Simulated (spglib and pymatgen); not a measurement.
```cif
data_F9Sc3
_chemical_formula_sum 'Sc3 F9'
_space_group_name_H-M_alt 'R32 :H'
_space_group_IT_number 155
_space_group_name_Hall 'R 3 2"'
_cell_length_a 5.74546
_cell_length_b 5.74546
_cell_length_c 7.06835
_cell_angle_alpha 90.000
_cell_angle_beta 90.000
_cell_angle_gamma 120.000
loop_
_atom_site_label
_atom_site_type_symbol
_atom_site_symmetry_multiplicity
_atom_site_Wyckoff_symbol
_atom_site_fract_x
_atom_site_fract_y
_atom_site_fract_z
_atom_site_occupancy
Sc1 Sc 3 a 0.00000 0.00000 0.00000 1
F1 F 9 e 0.51157 0.51157 0.50000 1
```

With the formal charges Sc +3, F -1, give the electrostatic site potentials and the Ewald energy per formula unit.

Ewald energy -63.33 eV per ScF3 (-6111 kJ/mol). Potentials: Sc (3a) -29.09 V, F (9e) 13.13 V (zero of potential: the cell average). This is the point-charge term alone, without repulsion, polarisation or covalency.

The structure is the DFT-relaxed one (GGA, GGA+U or r2SCAN) of Materials Project entry mp-559092. By spglib and pymatgen, symprec 0.01 Å.
